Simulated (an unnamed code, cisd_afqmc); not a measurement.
System: AlF, charge 1, doublet. AlF+ (parent SMILES [Al][F], doublet).
B3LYP-D3(BJ)/def2-TZVP minimum from the unnamed code:
```
Al
F 1 1.6083
```
Charge +1, spin multiplicity 2.

Total energies in cc-pV(T+d)Z, 9 correlated electrons, 6 frozen orbitals. Radicals and triplets start from unrestricted determinants; spin-orbit coupling is neglected. Cores are frozen in correlated methods. No relativity. The Monte Carlo rows (phaseless AFQMC, CISD trial, step 0.005/hartree) carry one-sigma bars that omit the constraint's bias. Outlying blocks are dropped, and bars are widened where a walk drifts. Over all cases where full CI ran beside it in this data, AFQMC minus full CI had a median of +0.1 mEh and passed +0.4 mEh in a tenth of the cases. The spin of AlF+ (parent SMILES [F][Al], doublet) was assumed, and the state is the lowest solution found for it.

```
method         program         energy (Eh)  minus CCSDT(Q) (mEh)
----------  ----------  ------------------  --------------------
HF             unnamed          -341.15866                291.32
MP2            unnamed          -341.44170                  8.27
CCSD           unnamed          -341.44063                  9.34
CCSD(T)        unnamed          -341.44948                  0.50
CCSDT(Q)       unnamed          -341.44997                  0.00
AFQMC/CISD  cisd_afqmc  -341.4497 ± 0.0006             0.2 ± 0.6
```

Rough core times of the unnamed code's runs on a shared machine: CCSD(T) under 20 s, CCSDT(Q) 3 min.
